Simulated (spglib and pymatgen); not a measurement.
Cs(FeAs)2: a form to analyse

```yaml
crystal:
  lattice:
    - [-1.83584, 1.83584, 8.00644]
    - [1.83584, -1.83584, 8.00644]
    - [1.83584, 1.83584, -8.00644]
  atoms:
    - { symbol: Cs, position: [0.00000, 0.00000, 0.00000] }
    - { symbol: Fe, position: [0.75000, 0.25000, 0.50000] }
    - { symbol: Fe, position: [0.25000, 0.75000, 0.50000] }
    - { symbol: As, position: [0.65563, 0.65563, 0.00000] }
    - { symbol: As, position: [0.34437, 0.34437, 0.00000] }
```

Task: Write the same structure as an XYZ file.

Result: 
```xyz
5
Lattice="-1.8358 1.8358 8.0064 1.8358 -1.8358 8.0064 1.8358 1.8358 -8.0064" Properties=species:S:1:pos:R:3 pbc="T T T"
Cs     0.0000     0.0000     0.0000
Fe     0.0000     1.8358     4.0032
Fe     1.8358     0.0000     4.0032
As     0.0000     0.0000    10.4985
As     0.0000     0.0000     5.5144
```

Coordinates from mp-28884 of the Materials Project (computed, not measured). By spglib and pymatgen, symprec 0.01 Å.
